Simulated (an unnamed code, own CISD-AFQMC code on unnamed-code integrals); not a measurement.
CH2S, SMILES `[CH]S` (excited triplet; H–C–S–H torsion 98°) (charge 0, multiplicity 3). This triplet is an excited state, 0.81 eV above the relaxed singlet at the level composite: frozen-core CCSD(T) with HF/cc-pVQZ and the correlation energy extrapolated as X^-3 from cc-pVTZ and cc-pVQZ, plus CCSDT(Q) minus CCSD(T) in cc-pVDZ // PBE0-D3(BJ)/def2-TZVP (unnamed code).

Cartesian coordinates (Å):
SMILES: [CH]S
```xyz
4

C     -0.7394     0.1686     0.2744
S      0.7717     0.5995    -0.3020
H     -1.5537    -0.3699    -0.1991
H      1.5214    -0.3982     0.2267
```
Charge 0, spin multiplicity 3.

Frozen-core correlation energies in cc-pVDZ at a geometry from PBE0-D3(BJ)/def2-TZVP, on an HF energy of -436.46486 Ha (<S^2> = 2.02). Wave-function levels are from the unnamed code, the walk from an own CISD-AFQMC code on the unnamed code integrals (time step 0.005/Ha, trial state from CCSD amplitudes, largest double 0.02).

```tsv
level	correlation energy (mHa)
MP2	-222.4
CCSD	-256.0
CCSD(T)	-263.1
CCSDT(Q)	-264.6
```

Question: What correlation energy does phaseless AFQMC give, and where does it lie among these levels?

Answer: -264.4 ± 0.3 mHa (one standard error). AFQMC minus each level: MP2 -42.0 mHa, CCSD -8.4 mHa, CCSD(T) -1.3 mHa, CCSDT(Q) +0.2 mHa.
